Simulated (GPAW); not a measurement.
Worked example: self-consistent single point of CuAu (P1, 2 atoms in the cell) in GPAW.

Method of the run: PBE, GPAW PAW datasets PBE (gpaw-data 1.0.1) (plane waves; GPAW 25.7.0).

The change in words: atoms moved at random. Reference geometry:
```yaml
crystal:
  lattice:
    - [2.80000, 0.00000, 0.00000]
    - [0.00000, 2.80000, 0.00000]
    - [0.00000, 0.00000, 3.67000]
  atoms:
    - { symbol: Cu, position: [0.00000, 0.00000, 0.00000] }
    - { symbol: Au, position: [0.50000, 0.50000, 0.50000] }
```

Reference input (self-consistent single point, DFT PBE, plane waves, GPAW PAW datasets PBE (gpaw-data 1.0.1)): mode = pw; ecut = 850 eV; xc = PBE; kpts = 12 12 10; mesh shift (steps) = 0 0 0; occupations.name = methfessel-paxton; occupations.width = 0.272 eV; occupations.order = 0; nbands = -8; symmetry.symmorphic = false; symmetry.tolerance = 0.0005; maxiter = 150. This run's input differs from it in these lines:

```diff
@@ -8,4 +8,4 @@
                     [0.000000, 0.000000, 3.670000]],
-              scaled_positions=[[0.000000, 0.000000, 0.000000],
-                                [0.500000, 0.500000, 0.500000]],
+              scaled_positions=[[-0.016356, -0.004176, -0.006083],
+                                [0.516356, 0.504176, 0.506083]],
               pbc=True)
```

Log, with long lists cut:

```
     iter     time        total  log10-change:
                         energy   eigst   dens
iter:   1 --:--:--    -7.954740
iter:   2 --:--:--    -7.664757   -1.97  -1.27
iter:   3 --:--:--    -7.060706   -1.29  -1.32
iter:   4 --:--:--    -6.989662   -3.23  -1.85
iter:   5 --:--:--    -7.109681   -1.84  -1.90
iter:   6 --:--:--    -7.034553   -1.82  -2.18
iter:   7 --:--:--    -6.938621   -2.65  -1.82
iter:   8 --:--:--    -6.929095   -3.57  -2.31
iter:   9 --:--:--    -6.927861c  -3.46  -2.54
iter:  10 --:--:--    -6.925951c  -4.16  -3.01
iter:  11 --:--:--    -6.925879c  -5.24  -3.22
iter:  12 --:--:--    -6.925875c  -6.51  -3.57
iter:  13 --:--:--    -6.925841c  -6.06  -3.64
iter:  14 --:--:--    -6.925819c  -6.11  -3.69
iter:  15 --:--:--    -6.925826c  -6.09  -3.74
iter:  16 --:--:--    -6.925830c  -7.04  -3.82
iter:  17 --:--:--    -6.925815c  -6.25  -3.88
iter:  18 --:--:--    -6.925815c  -7.87c -4.22c
Converged after 18 iterations.

Dipole moment: (0.717882, 0.184563, 0.402792) |e|*Ang

Energy contributions relative to reference atoms: (reference = -561619.722950)

Kinetic:        -16.243085
Potential:      +12.587500
External:        +0.000000
XC:              -3.549767
Entropy (-ST):   -0.021374
Local:           +0.290225
SIC:             +0.000000
--------------------------
Free energy:     -6.936502
Extrapolated:    -6.925815

Showing only first 2 kpts
 Kpt  Band  Eigenvalues  Occupancy
  0     9      7.89250    2.00000
  0    10      7.92818    2.00000
  0    11     11.52337    0.00000
  0    12     17.54368    0.00000

  1     9      7.82211    2.00000
  1    10      7.85140    2.00000
  1    11     10.75160    0.00000
  1    12     18.51211    0.00000

Fermi level: 9.39250

No gap
No difference between direct/indirect transitions
Energy (eV): -6.925815

Forces in eV/Ang:
  0 Cu    0.36979    0.09721    0.36358
  1 Au   -0.36945   -0.09712   -0.36175

Stress tensor:
    -0.059295    -0.000894    -0.003443
    -0.000894    -0.062333    -0.000908
    -0.003443    -0.000908    -0.051613
Stress (GPa, Voigt): [-9.5001 -9.9868 -8.2694 -0.1455 -0.5516 -0.1432]
```

The run converged in 18 iterations. GPAW prints stress with tension positive. Against the reference run the free energy rises by 13.0 meV/atom, the pressure goes from 8.67 to 9.25 GPa and the largest force goes from 0.000 to 0.528 eV/Å.

The starting cell has typed, rounded lattice constants, without a prior relaxation at this level. For this run, on top of that: atoms moved at random. Spin polarisation is off. With a pressure of about 9 GPa the cell is away from its equilibrium volume at this level.

Cost on one core of a shared machine: roughly 4 min.
